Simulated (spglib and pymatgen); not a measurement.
Ba₄Mg(BiO₄)₃: cubic, a = 8.6380 Å, b = 8.6380 Å, c = 8.6380 Å, α = 90.00°, β = 90.00°, γ = 90.00°.

### Question
Give the spacings of the planes (223) and (332) and the angle between them.

### Answer
d(223) = 2.095 Å, d(332) = 1.842 Å, angle between normals 21.4°; both lie in the zone [-1 1 0].

### Question
Compute d for (201) and (-1 1 1) and their interplanar angle.

### Answer
d(201) = 3.863 Å, d(-1 1 1) = 4.987 Å, angle between normals 105.0°; both lie in the zone [-1 -3 2].

### Question
Compute d for (2 2 -1) and (221) and their interplanar angle.

### Answer
d(2 2 -1) = 2.879 Å, d(221) = 2.879 Å, angle between normals 38.9°; both lie in the zone [1 -1 0].

Coordinates from mp-1147558 of the Materials Project (computed, not measured). Analysis: spglib and pymatgen, 0.01 Å.
